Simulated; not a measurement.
**Habitual settings against a tight run: LuAg4 (P1, 5 atoms in the cell)**

Self-consistent single point.

```yaml
crystal:
  lattice:
    - [-3.33547, 3.33547, 2.08433]
    - [3.33547, -3.33547, 2.08433]
    - [3.33547, 3.33547, -2.08433]
  atoms:
    - { symbol: Lu, position: [0.03792, 0.01160, 0.99746] }
    - { symbol: Ag, position: [0.57991, 0.79284, 0.40589] }
    - { symbol: Ag, position: [0.39649, 0.18572, 0.59789] }
    - { symbol: Ag, position: [0.80819, 0.42635, 0.19687] }
    - { symbol: Ag, position: [0.17749, 0.58349, 0.80188] }
```

Computed with LDA (PW92), default PAW files made with PBE (plane waves).

Base settings: basis.ecutwfc = 420 eV; kpoints.mp_grid.grid = 6 6 5; hamiltonian.xc = lda; hamiltonian.pseudopotentials = {kind: paw} (the program's default PAW files); scf.occupations.method = methfessel_paxton; scf.occupations.width = 0.1 eV.

Tight run (finer mesh or higher cutoff; not a proven limit): basis.ecutwfc: 420 eV → 590 eV; kpoints.mp_grid.grid: 6 6 5 → 9 9 7; scf.convergence.dr2_threshold: default (1e-07 eV) → 1e-09 eV. It gave Fermi level (on the code's own zero) 16.95 eV; pressure -5.67 GPa; largest force (vector length) 1.317 eV/Å.

Quick runs, as changes from the base:
- A: the base itself
- B: basis.ecutwfc: 420 eV → 295 eV; kpoints.mp_grid.grid: 6 6 5 → 4 4 4; scf.occupations.method: methfessel_paxton → gaussian; scf.occupations.width: 0.1 eV → 0.272 eV; scf.convergence.dr2_threshold: default (1e-07 eV) → 0.0001 eV
- C: basis.ecutwfc: 420 eV → 335 eV; kpoints.mp_grid.grid: 6 6 5 → 6 6 6; hamiltonian.xc: lda → pbesol; scf.occupations.width: 0.1 eV → 0.136 eV [PBEsol]
- D: basis.ecutwfc: 420 eV → 210 eV; kpoints.mp_grid.grid: 6 6 5 → 8 8 8
- E: basis.ecutwfc: 420 eV → 250 eV; kpoints.mp_grid.grid: 6 6 5 → 3 3 3; scf.occupations.method: methfessel_paxton → fermi_dirac; scf.occupations.width: 0.1 eV → 0.5 eV; kpoints.mp_grid.shift: default → 0.5 0.5 0.5
- F: basis.ecutwfc: 420 eV → 335 eV; kpoints.mp_grid.grid: 6 6 5 → 2 2 2; scf.occupations.method: methfessel_paxton → gaussian; scf.occupations.width: 0.1 eV → 0.5 eV

Energies are extrapolated to zero smearing width, which holds to low order in the width alone.

Dashes: time of B, E, F, under 30 s; energy of C, another energy zero.

† marks runs with another functional, U, potentials or spin treatment: their distance from the tight run is not a convergence error alone.

The count of work is k-points × plane waves × bands × iterations; it is no time. Core times come from one kind of shared machine and are given to one figure; runs under 30 s give none.

Pressures in the table are the program's without its Pulay estimate, at a fixed set of plane waves; the tight run's value above holds the estimate.

The starting cell comes from a database of computed structures (which also holds hypothetical and non-ambient phases and stackings), without a prior relaxation at this level. Its atoms were displaced at random from the sites of space group no. 87. In the base run, with a pressure of about -6 GPa the cell is away from its equilibrium volume at this level. In the base run, forces exceed 1 eV/Å.

```
run  energy less tight (meV/atom)  pressure less tight (GPa)  largest miss in a force vector (eV/Å)  count of work / tight  core time / tight (rough)
---  ----------------------------  -------------------------  -------------------------------------  ---------------------  -------------------------
A                             6.0                      -0.06                                  0.023                   0.16                        0.3
B                           148.4                     -12.80                                  0.078                  0.023                          –
C†                              –                       2.58                                  0.117                   0.12                        0.1
D                          6935.9                    -320.11                                  0.446                   0.15                        0.2
E                          1287.8                     -81.18                                  0.255                  0.012                          –
F                            43.6                      -2.74                                  0.169                 0.0098                          –
```

Among the runs at the tight run's level, the energy misses run from 6.0 to 6935.9 meV/atom.

Keys are those of the program.
